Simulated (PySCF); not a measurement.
Gas-phase reaction: CCl4 + 3 AlH(CH3)2 → 2 Al(CH3)2Cl + Al(CH3)Cl2 + C2H6

Computed with PySCF and rigid-rotor harmonic-oscillator thermochemistry at 1 bar. † marks an energy on the PBE0/def2-TZVP geometry and frequencies; other levels use their own. CCSD(T) freezes the core. 6-31G* has spherical d functions here. All species are closed-shell singlets. B3LYP is the form with VWN-RPA correlation. Methyl groups turn as free rotors in AlH(CH3)2, Al(CH3)2Cl, Al(CH3)Cl2. AlH(CH3)2, Al(CH3)2Cl, Al(CH3)Cl2: computed as isolated molecules; such fragments, hydroxides, amides, oligomers or adducts are transient or little studied in the gas. CCSD(T) isn't extrapolated to the basis-set limit; its ΔH°(298 K) is -948.8 kJ in def2-SVP and -934.5 kJ in def2-TZVPP. The harmonic model lacks anharmonicity and excited electronic states, which grow with temperature; levels with a mode under 35 cm⁻¹ are left out. Internal rotation in C2H6 is treated as a harmonic vibration of one conformer, which makes the entropy rough.

ΔH° and ΔS° at 298 K: B3LYP/6-31G* -940 kJ, 9 J/K; CCSD(T)/def2-SVP† -949 kJ, 10 J/K; CCSD(T)/def2-TZVPP† -934 kJ, 10 J/K.

### Question
With the heat capacities included, give log10 K (1 bar) at 500, 600, 1400, 1600, 2000 K from B3LYP/6-31G*, CCSD(T)/def2-SVP†, CCSD(T)/def2-TZVPP†.

### Answer
```tsv
T (K)	B3LYP/6-31G*	CCSD(T)/def2-SVP†	CCSD(T)/def2-TZVPP†
500	98.6	99.5	98.0
600	82.1	82.9	81.7
1400	34.8	35.2	34.7
1600	30.4	30.7	30.2
2000	24.1	24.4	24.0
```
